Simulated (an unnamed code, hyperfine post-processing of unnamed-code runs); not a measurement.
# Hyperfine shifts in CsGdS2 from spin-polarised DFT

How far does Gd shift the 133Cs and 33S resonances of CsGdS2 at 320 K?

Method: DFT, PBEsol+U, plane-wave PAW, default files (PAW set soft_2), collinear spin, scalar-relativistic, in the unnamed code.

### 1. The starting structure

It takes space group R-3m (No. 166, trigonal). Conventional cell: a = 4.117 Å, b = 4.117 Å, c = 24.041 Å, α = 90.00°, β = 90.00°, γ = 120.00°. Nearest to Gd lie 6 S at 2.80 Å. Cs has 6 S at 3.47 Å nearest. Nearest to S lie 3 Gd at 2.80 Å and 3 Cs at 3.47 Å. Farther neighbours and most contacts between anions are not listed.

As a file:

```cif
data_structure
_symmetry_space_group_name_H-M 'P 1'
_symmetry_Int_Tables_number 1
_cell_length_a 8.2345
_cell_length_b 4.1172
_cell_length_c 8.3587
_cell_angle_alpha 75.742
_cell_angle_beta 75.742
_cell_angle_gamma 60.000
_cell_volume 235.29
loop_
_atom_site_label
_atom_site_type_symbol
_atom_site_fract_x
_atom_site_fract_y
_atom_site_fract_z
_atom_site_occupancy
Gd1 Gd 0.25000 0.50000 0.50000 1
Gd2 Gd 0.75000 0.50000 0.50000 1
Cs3 Cs 0.00000 0.00000 0.00000 1
Cs4 Cs 0.50000 0.00000 0.00000 1
S5 S 0.11396 0.22795 0.31618 1
S6 S 0.61396 0.22795 0.31618 1
S7 S 0.38604 0.77205 0.68382 1
S8 S 0.88604 0.77205 0.68382 1
```

The cell is an entry of the Crystallography Open Database; it need not be the form that is stable at ambient conditions. The run's cell holds 8 atoms, a multiple of the primitive cell, so that one ion can be reversed against another. The atoms were relaxed beforehand at this level of theory at fixed cell, with all moments parallel.

### 2. Saturated spin state

With all Gd moments parallel, the spin density at each nucleus is that of the fully magnetised paramagnet. A Hubbard U holds the open shell closer to the ion than the plain functional does, which changes how much spin reaches the ligands.

The input, input.yaml:

```yaml
crystal:
  lattice:
    - [-4.11724, 7.13126886, 0.0]
    - [-4.11724, 0.0, 0.0]
    - [-2.05862, 1.18854481, 8.0136]
  atoms:
    - { symbol: Gd, position: [0.25, 0.5, 0.5], spin: 7.0 }
    - { symbol: Gd, position: [0.75, 0.5, 0.5], spin: 7.0 }
    - { symbol: Cs, position: [0.0, 0.0, 0.0] }
    - { symbol: Cs, position: [0.5, 0.0, 0.0] }
    - { symbol: S, position: [0.1139645824, 0.2279461579, 0.3161785195] }
    - { symbol: S, position: [0.6139645824, 0.2279461579, 0.3161785195] }
    - { symbol: S, position: [0.3860354176, 0.7720538421, 0.6838214805] }
    - { symbol: S, position: [0.8860354176, 0.7720538421, 0.6838214805] }
magnetization:
  spin_polarized: true
kpoints:
  mp_grid: { grid: [7, 7, 7] }
scf:
  lower_state_search: "off"
  occupations: { method: fermi_dirac, width: 0.02 }
hamiltonian:
  xc: pbesol
  hubbard: [{ species: Gd, l: f, u_eff: 8 }]
output:
  efg:
    contact_densities: true
    quadrupole_moments_barn: { Gd: 1.27, Cs: -0.00343, S: -0.0694 }
  forces: false
  write_density: true
  write_potential: true
  elf: true
  volumetric_format: npy
```

Run with:

```bash
> dft run input.yaml --threads 4 --pin off --max-ram 8192MiB --backend cpu --events-out ev --progress --plain --runs-dir out
```

Numbers of over 12 decimals in the logs are rounded to 6 here.

The program printed:

```text
[a pick of lines, long numbers rounded; other set-up, energy and force rows are left out]
Functional definition: PBEsol
Crystal: 8 atoms, lattice volume = 235.288 Å³
Basis set: ecut = 420 eV, 4559 PW (Γ)
Symmetry: 8 space group operations
Magnetic group: BNS 12.58 (UNI 65), of the structure as read, at distance tolerance 6.2e-5 Å
k-points: 100 of 343
Functional: x = pbesol(κ = 0.804, μ = 0.123457), c = pbesol(β = 0.046)
SCF iter   1: F=—  HF=-33175.494487 eV  |F-HF|=—  |Δ(HF+E_count)|=         —  Δρ=1.54e-1 (↑1.34e-1 ↓1.54e-1)  dr2=1.69e0  dr2_m=4.46e1  M=14.000 μB ∫|m|=14.985 μB  β_m=1.00  ethr=2.11e-3  ⟨swp⟩=1.2  Hψ=66023  notcnv=0
preconditioner: auto → Resta (q_TF=auto, 2.270 Å⁻¹)  ε∞=4.1  [insulator: Δε(μ)=1.408 eV  Ē_g=10.939 eV  σ=0.020 eV  W_gap=1.00  n_scr=46 (ndim 8)  ℏωp=19.4 eV  f_vac=0.000  D(μ)=0.00/eV (n_scr^D=0)  ε∞_Penn≈4.1]
SCF iter   2: F=—  HF=-33168.357314 eV  |F-HF|=—  |Δ(HF+E_count)|=    7.14e0  Δρ=1.73e-2 (↑9.56e-3 ↓1.73e-2)  dr2=7.92e-1  dr2_m=2.10e-1  M=14.000 μB ∫|m|=14.638 μB  β_m=1.00  ethr=2.11e-3  ⟨swp⟩=3.1  Hψ=27879  notcnv=0  defer=292
SCF iter   3: F=—  HF=-33174.552016 eV  |F-HF|=—  |Δ(HF+E_count)|=    6.19e0  Δρ=2.55e-3 (↑2.55e-3 ↓2.54e-3)  dr2=6.50e-2  dr2_m=5.69e-4  M=14.000 μB ∫|m|=14.498 μB  β_m=0.30  ethr=1.02e-3  ⟨swp⟩=3.3  Hψ=25486  notcnv=0  defer=844
SCF iter   4: F=—  HF=-33178.347501 eV  |F-HF|=—  |Δ(HF+E_count)|=    3.80e0  Δρ=1.78e-3 (↑1.62e-3 ↓1.78e-3)  dr2=1.26e-2  dr2_m=3.89e-3  M=14.000 μB ∫|m|=14.470 μB  β_m=0.30  ethr=8.33e-5  ⟨swp⟩=4.4  Hψ=30011  notcnv=0  defer=874
SCF iter   5: F=—  HF=-33180.057737 eV  |F-HF|=—  |Δ(HF+E_count)|=    1.71e0  Δρ=1.89e-3 (↑1.63e-3 ↓1.89e-3)  dr2=3.36e-3  dr2_m=5.46e-3  M=14.000 μB ∫|m|=14.454 μB  β_m=0.30  ethr=1.62e-5  ⟨swp⟩=3.9  Hψ=26451  notcnv=0  defer=876
SCF iter   6: F=—  HF=-33180.877386 eV  |F-HF|=—  |Δ(HF+E_count)|=   8.20e-1  Δρ=1.70e-3 (↑1.49e-3 ↓1.70e-3)  dr2=5.89e-4  dr2_m=5.25e-3  M=14.000 μB ∫|m|=14.442 μB  β_m=0.30  ethr=4.31e-6  ⟨swp⟩=3.6  Hψ=24804  notcnv=0  defer=875
SCF iter   7: F=—  HF=-33181.280365 eV  |F-HF|=—  |Δ(HF+E_count)|=   4.03e-1  Δρ=1.42e-3 (↑1.38e-3 ↓1.42e-3)  dr2=3.92e-5  dr2_m=4.20e-3  M=14.000 μB ∫|m|=14.432 μB  β_m=0.30  ethr=7.56e-7  ⟨swp⟩=3.5  Hψ=23996  notcnv=0  defer=902
SCF iter   8: F=—  HF=-33181.480810 eV  |F-HF|=—  |Δ(HF+E_count)|=   2.00e-1  Δρ=1.23e-3 (↑1.16e-3 ↓1.23e-3)  dr2=3.31e-5  dr2_m=3.09e-3  M=14.000 μB ∫|m|=14.426 μB  β_m=0.30  ethr=5.03e-8  ⟨swp⟩=3.8  Hψ=30586  notcnv=0  defer=925
SCF iter   9: F=—  HF=-33181.580770 eV  |F-HF|=—  |Δ(HF+E_count)|=   1.00e-1  Δρ=1.19e-3 (↑1.19e-3 ↓9.25e-4)  dr2=1.69e-4  dr2_m=2.41e-3  M=14.000 μB ∫|m|=14.422 μB  β_m=0.30  ethr=4.24e-8  ⟨swp⟩=4.4  Hψ=30949  notcnv=0  defer=931
SCF iter  10: F=—  HF=-33181.630584 eV  |F-HF|=—  |Δ(HF+E_count)|=   4.98e-2  Δρ=8.53e-4 (↑8.53e-4 ↓8.01e-4)  dr2=8.55e-6  dr2_m=1.48e-3  M=14.000 μB ∫|m|=14.419 μB  β_m=0.30  ethr=4.24e-8  ⟨swp⟩=3.2  Hψ=23390  notcnv=0  defer=929
SCF iter  11: F=—  HF=-33181.655692 eV  |F-HF|=—  |Δ(HF+E_count)|=   2.51e-2  Δρ=6.69e-4 (↑6.69e-4 ↓6.53e-4)  dr2=2.06e-6  dr2_m=9.42e-4  M=14.000 μB ∫|m|=14.417 μB  β_m=0.65  ethr=1.10e-8  ⟨swp⟩=3.4  Hψ=25036  notcnv=0  defer=931
SCF iter  12: F=—  HF=-33181.681070 eV  |F-HF|=—  |Δ(HF+E_count)|=   2.54e-2  Δρ=1.97e-4 (↑1.97e-4 ↓8.77e-5)  dr2=2.89e-5  dr2_m=4.32e-5  M=14.000 μB ∫|m|=14.411 μB  β_m=0.70  ethr=2.64e-9  ⟨swp⟩=4.2  Hψ=32177  notcnv=0  defer=943
SCF iter  13: F=—  HF=-33181.681069 eV  |F-HF|=—  |Δ(HF+E_count)|=   1.62e-6  Δρ=5.27e-5 (↑2.79e-5 ↓5.27e-5)  dr2=2.44e-6  dr2_m=3.38e-6  M=14.000 μB ∫|m|=14.411 μB  β_m=0.71  ethr=2.64e-9  ⟨swp⟩=3.5  Hψ=26577  notcnv=0  defer=946
SCF iter  14: F=—  HF=-33181.681068 eV  |F-HF|=—  |Δ(HF+E_count)|=   3.00e-7  Δρ=2.51e-5 (↑2.51e-5 ↓1.18e-5)  dr2=5.80e-7  dr2_m=6.94e-7  M=14.000 μB ∫|m|=14.411 μB  β_m=0.73  ethr=2.64e-9  ⟨swp⟩=2.2  Hψ=20276  notcnv=0  defer=947
SCF iter  15: F=—  HF=-33181.681068 eV  |F-HF|=—  |Δ(HF+E_count)|=   6.08e-8  Δρ=8.48e-6 (↑8.48e-6 ↓4.13e-6)  dr2=5.99e-8  dr2_m=8.23e-8  M=14.000 μB ∫|m|=14.411 μB  β_m=0.86  ethr=1.28e-10  ⟨swp⟩=12.2  Hψ=54083  notcnv=0
SCF iter  16: F=-33181.681068 eV  HF=-33181.681068 eV  |F-HF|=2.95e-9  |Δ(HF+E_count)|=   1.00e-9  Δρ=1.36e-6 (↑1.36e-6 ↓8.09e-7)  dr2=3.49e-9  dr2_m=2.29e-9  M=14.000 μB ∫|m|=14.411 μB  ethr=7.68e-11  ⟨swp⟩=3.6  Hψ=27849  notcnv=0
SCF 1 converged in 16 iterations: F = -33181.681068 eV  dr2 = 3.49e-9
SCF converged after 16 iterations
Magnetization: 14.0000 μB (46.0000 up, 32.0000 down)
Absolute magnetization: 14.4105 μB (∫|ρ↑−ρ↓|, with the PAW one-centre terms)
Per-site moments (μB) at R_I (Å): [(6.993562, 1.153548), (6.993562, 1.153548), (-0.00209508, 1.433118), (-0.00209508, 1.433118), (-0.041720, 1.153548), (-0.041720, 1.153548), (-0.041720, 1.153548), (-0.041720, 1.153548)]
Free energy (F): -33181.681068 eV
Fermi energy:    7.732827 eV
--- PAW observables at the nuclei: V_zz in 10²¹ V/m², potentials from the cell's mean, atoms counted from 1 ---
  atom   1  Gd V_zz =    +5.256375   η = 0.0008   by run symmetry: allowed   C_q = +161.4152 MHz
            electrostatic potential = -11771.771954 V   contact ρ = 3977472.448178 e/Å³   contact ρ_s (e/Å³): all electrons +5.959038, valence +77.588025
  atom   2  Gd V_zz =    +5.256375   η = 0.0008   by run symmetry: allowed   C_q = +161.4152 MHz
            electrostatic potential = -11771.771954 V   contact ρ = 3977472.448178 e/Å³   contact ρ_s (e/Å³): all electrons +5.959038, valence +77.588025
  atom   3  Cs V_zz =   -15.378275   η = 0.0001   by run symmetry: allowed   C_q = +1.2754 MHz
            electrostatic potential = -9375.877557 V   contact ρ = 1897989.345501 e/Å³   contact ρ_s (e/Å³): all electrons -0.137325, valence -0.129282
  atom   4  Cs V_zz =   -15.378275   η = 0.0001   by run symmetry: allowed   C_q = +1.2754 MHz
            electrostatic potential = -9375.877557 V   contact ρ = 1897989.345501 e/Å³   contact ρ_s (e/Å³): all electrons -0.137325, valence -0.129282
  atom   5  S  V_zz =    -0.043308   η = 0.1447   by run symmetry: allowed   C_q = +0.0727 MHz
            electrostatic potential = -1635.465759 V   contact ρ = 19698.572324 e/Å³   contact ρ_s (e/Å³): all electrons -0.218207, valence -0.231647
  atom   6  S  V_zz =    -0.043308   η = 0.1447   by run symmetry: allowed   C_q = +0.0727 MHz
            electrostatic potential = -1635.465759 V   contact ρ = 19698.572324 e/Å³   contact ρ_s (e/Å³): all electrons -0.218207, valence -0.231647
  atom   7  S  V_zz =    -0.043308   η = 0.1447   by run symmetry: allowed   C_q = +0.0727 MHz
            electrostatic potential = -1635.465759 V   contact ρ = 19698.572324 e/Å³   contact ρ_s (e/Å³): all electrons -0.218207, valence -0.231647
  atom   8  S  V_zz =    -0.043308   η = 0.1447   by run symmetry: allowed   C_q = +0.0727 MHz
            electrostatic potential = -1635.465759 V   contact ρ = 19698.572324 e/Å³   contact ρ_s (e/Å³): all electrons -0.218207, valence -0.231647
--- Band table (eV; the first three rows and the last of 200) ---
  k-point 0 ↑: bands = ["-37.3685", "-37.3609", "-14.8400", "-14.7955", "-14.7449", "-14.6752", "-14.6327", "-14.6327", "-14.1875", "-14.0340", "-4.4468", "-4.0788", "-3.9414", "-3.6913", "-1.6157", "-1.1452", "-1.1027", "-1.0993", "-1.0993", "-1.0982", "-1.0871", "-1.0856", "-1.0770", "-1.0756", "-1.0756", "-1.0639", "-1.0624", "-1.0330", "-1.0083", "-0.8042", "-0.7770", "-0.5341", "-0.4788", "-0.4788", "3.9916", "4.0442", "4.7716", "5.0062", "5.0063", "5.3240", "5.5967", "5.7680", "6.0561", "6.7148", "6.8271", "6.8271", "9.1366", "9.6563", "9.8813", "9.8813", "10.1381", "10.1982", "11.4116", "11.6144", "11.8314", "11.8315"]
  k-point 1 ↑: bands = ["-37.3685", "-37.3609", "-14.8399", "-14.7959", "-14.7449", "-14.6752", "-14.6327", "-14.6327", "-14.1870", "-14.0341", "-4.4829", "-4.0652", "-3.8943", "-3.7087", "-1.6154", "-1.1305", "-1.1048", "-1.0992", "-1.0992", "-1.0982", "-1.0873", "-1.0853", "-1.0773", "-1.0756", "-1.0756", "-1.0640", "-1.0627", "-1.0330", "-1.0116", "-0.7875", "-0.7762", "-0.5755", "-0.4791", "-0.4791", "3.9652", "4.0664", "4.8290", "5.0128", "5.0128", "5.2997", "5.5034", "5.9033", "6.0875", "6.5775", "6.8094", "6.8094", "9.0046", "9.7501", "9.8912", "9.8913", "10.2387", "10.3338", "11.4010", "11.6049", "11.9163", "11.9215"]
  k-point 2 ↑: bands = ["-37.3685", "-37.3609", "-14.8398", "-14.7968", "-14.7448", "-14.6752", "-14.6327", "-14.6327", "-14.1858", "-14.0343", "-4.5484", "-4.0288", "-3.8038", "-3.7538", "-1.6148", "-1.1096", "-1.0990", "-1.0990", "-1.0982", "-1.0876", "-1.0868", "-1.0846", "-1.0779", "-1.0755", "-1.0755", "-1.0642", "-1.0635", "-1.0330", "-1.0164", "-0.7742", "-0.7525", "-0.6788", "-0.4796", "-0.4796", "3.8190", "4.2559", "4.9453", "5.0279", "5.0279", "5.2509", "5.3704", "6.1178", "6.1523", "6.2678", "6.7698", "6.7698", "8.7817", "9.9141", "9.9141", "9.9329", "10.3032", "10.7126", "11.3919", "11.5817", "11.7918", "12.1673"]
  k-point 99 ↓: bands = ["-34.2847", "-34.2823", "-14.0576", "-14.0226", "-12.6189", "-12.6076", "-12.5399", "-12.5377", "-12.5149", "-12.4677", "-3.8909", "-3.8821", "-3.8490", "-3.7946", "-1.4080", "-1.3563", "-1.1535", "-0.9152", "-0.7897", "-0.7564", "4.3472", "4.5214", "4.7397", "5.0148", "5.0585", "5.3583", "5.4206", "5.4634", "5.6796", "5.7746", "6.0784", "6.1837", "10.0994", "10.4329", "10.4531", "11.0197", "11.4571", "11.6275", "11.8895", "11.9620", "12.0311", "12.0465", "12.1197", "12.1314", "12.1682", "12.1886", "12.1997", "12.2035", "12.2342", "12.2459", "12.3497", "12.3528", "12.3640", "12.5547", "12.5922", "12.7911"]
Occupation matrices written to <dir>
```

The job ended after 59 s (4 threads of Intel Xeon 6975P-C (Granite Rapids), shared host; peak memory 2.4 GiB; 3.5 min of CPU time).

The cell holds 14.00 μB on 2 Gd, so S = 3.50. The contact field is B = (2μ₀/3) μB ρ_s, 7.769 T for 1 e/Å³, and A_iso = γB/(2πS) sums over all ions. The valence part leaves out the polarisation of the shells that the files keep in the core (H has none; for Li and Na most or all inner electrons count as valence):

```csv
site,atom,atoms in cell,links to Gd,field (T),valence part (T),A_iso (MHz)
Cs,3,2,12 Gd through links of 95° (12) and 165° (6),-1.07,-1.00,-1.71
S,5,4,bonded to 3 Gd at 2.80 Å,-1.70,-1.80,-1.58
```

Spin density in the ac plane at fractional y = 0.000, with atoms of Cs within 0.2 Å of it.

Ten even steps from '0' (-6.46 × 1e-3 e/Å³) to '9' (2.18 × 1e-3 e/Å³), each cell a mean:
```
77777777777777777777777
66777777777667777777777
77777777777777777777777
77776666667777776666677
77766555566777766555566
77765433345677665333356
67765310024677764200135
77776410014677775200035
78887642235788887532346
89999876667899998876678
99999999999999999999999
99999999999999999999999
98878899999988778899999
76544578888875445688888
64211257787763111367787
64100035777753000246777
65321235677664211246677
66544456677765544456677
76666666677776666666777
77776677777777776677777
77777777777677777777776
77777777777777777777777
77777777777777777777777
```
Columns run along a (8.2 Å), rows up along c (8.4 Å). Atoms in or near the plane, at fractional coordinates: Cs at (0.00, 0.00), Cs at (0.50, 0.00).

### 3. One ion reversed at a time

Above the ordering point the moments are not free: their couplings set the Weiss constant, which scales every shift. Reversing one ion measures these couplings, and shows at once how much of each shift that ion sends.

Changes to input.yaml since step 2:

```diff
@@ -6,3 +6,3 @@
   atoms:
-    - { symbol: Gd, position: [0.25, 0.5, 0.5], spin: 7.0 }
+    - { symbol: Gd, position: [0.25, 0.5, 0.5], spin: -7.0 }
     - { symbol: Gd, position: [0.75, 0.5, 0.5], spin: 7.0 }
@@ -29,5 +29 @@
   forces: false
-  write_density: true
-  write_potential: true
-  elf: true
-  volumetric_format: npy
```

The program printed:

```text
[a pick of lines, long numbers rounded; other set-up, energy and force rows are left out]
[...]
atom   1  Gd V_zz =    +5.266155   η = 0.0024   by run symmetry: allowed   C_q = +161.7155 MHz
[...]
atom   2  Gd V_zz =    +5.266155   η = 0.0024   by run symmetry: allowed   C_q = +161.7155 MHz
[...]
atom   3  Cs V_zz =   -15.372960   η = 0.0001   by run symmetry: allowed   C_q = +1.2750 MHz
[...]
atom   4  Cs V_zz =   -15.372960   η = 0.0001   by run symmetry: allowed   C_q = +1.2750 MHz
[...]
atom   5  S  V_zz =    -0.042763   η = 0.2570   by run symmetry: allowed   C_q = +0.0718 MHz
[...]
atom   6  S  V_zz =    -0.042763   η = 0.2570   by run symmetry: allowed   C_q = +0.0718 MHz
[...]
atom   7  S  V_zz =    -0.042763   η = 0.2570   by run symmetry: allowed   C_q = +0.0718 MHz
[...]
atom   8  S  V_zz =    -0.042763   η = 0.2570   by run symmetry: allowed   C_q = +0.0718 MHz
[...]
Occupation matrices written to <dir>
```

It took 30 s on 4 threads; peak memory 2.4 GiB.

The parallel state has -33181.6811 eV at zero smearing. Each flip reverses one ion with all its periodic images. It gives an energy and, by half the change of the contact field, the share of that set of ions in each shift at 320 K (ppm; atoms of one site can get unlike shares):

```csv
atom reversed,energy (eV),change (meV),Cs,S
Gd1,-33181.6830,-2.0,-3360,-7070 / -3600
```

In mean-field theory Θ = ΔE (S + 1) / (6 S k_B): Θ = -5 K. Couplings between an ion and its own images are missing, and in this cell images lie no farther than 1.2 times the shortest distance between magnetic ions, so couplings that may matter are lost and this Θ is not relied on. Θ = 0 is used for the shifts.

### 4. Other levels of theory

Spin transfer to the ligands hangs on how far the functional delocalises the open shell, so other levels show how much the fields depend on it.

Contact fields (T) with all moments parallel; times on 4 threads of Intel Xeon 6975P-C (Granite Rapids), shared host. PBE0 ran on a 5×5×5 mesh, against 7×7×7 for the first row. Each level takes the cutoff that its files ask for.

```csv
level,moment (μB),time,Cs,S
PBEsol +U Gd 8 eV,14.00,59 s,-1.07,-1.70
r2SCAN,14.00,99 s,-0.799,-2.26
PBE0,14.00,8.3 min,-0.699,-1.59
```

Not finished: PBEsol+U on JTH files (refused after 0.02 s).

### 5. Scaling to the paramagnet

The shift is δ = B · g μB (S + 1) / (3 k_B (T − Θ)) with g = 2; at 320 K and Θ = 0 K one tesla gives 6297 ppm. The anisotropy is a sum over point dipoles on the Gd ions, scaled alike; on atoms bound to Gd, spin in their own p shell adds an anisotropy that this leaves out.

```csv
site,nucleus,δ_iso (ppm),reduced anisotropy (ppm),asymmetry
Cs,133Cs,-6720,2760,0.00
S,33S,-10700,-1710,0.00
```

The reduced anisotropy is δ_zz − δ_iso, with zz the principal value farthest from δ_iso. The flips give a small Θ, as is common among 4f⁷ ions.

133Cs MAS at 9.4 T (52.9 MHz), 60 kHz, 320 K; contact and dipolar shift alone, no orbital or quadrupolar part; lines under 1.5 % of the strongest are left out. NMR lines, with heights relative to the strongest:

```csv
position (ppm),label,intensity
-8988.9,Cs -2,7.9
-7853.9,Cs -1,70
-6718.8,Cs centre,100
-5583.7,Cs +1,32
-4448.6,Cs +2,22
-3313.5,Cs +3,3.6
```

### 6. What came out

```
spin of Gd                                   : 3.50
Weiss constant, mean field (rough, not used) : -5 K
133Cs contact shift at 320 K, Θ = 0 K        : -6720 ppm
33S contact shift at 320 K, Θ = 0 K          : -10700 ppm
```

What this shows: At 320 K the Gd moments shift 133Cs on Cs by -6720 ppm and 33S on S by -10700 ppm, scaled with a pure Curie law. No measured Weiss constant is at hand, and the one from single flips is too rough to scale with, so the shifts are given for a pure Curie law; each 30 K of Θ would move them by about 9 %. Over the levels shown that keep the moment, the field at Cs runs from -1.07 T (PBEsol +U Gd 8 eV) to -0.699 T (PBE0). 2 further runs of this session (trial settings, or flips that did not finish) are not shown. All this holds only well above the ordering temperature and the strongest exchange, neither of which is computed. The orbital (chemical) shift and the pseudocontact shift from g anisotropy are not included. The contact density that the log prints at Gd itself is not to be used: it has the opposite sign to measured fields of 4f⁷ ions. Fields at its neighbours can be tens of per cent off. For anions bound to the magnetic ion the point-dipole anisotropy lacks the spin in their own p orbitals, and their lines are broad and relax fast. The dipole sum is for a spherical crystallite; bulk susceptibility, which broadens real lines, and quadrupolar couplings are left out.

[Logs are printed without paths, hosts, clocks, repeated set-up lines and the standing remarks that a program may print on its own settings, such as how far it seeks lower states.]

[Hosts, paths, dates, database ids (printed as entryN), source tags and the programs' standing remarks are cut or masked in the printed files.]
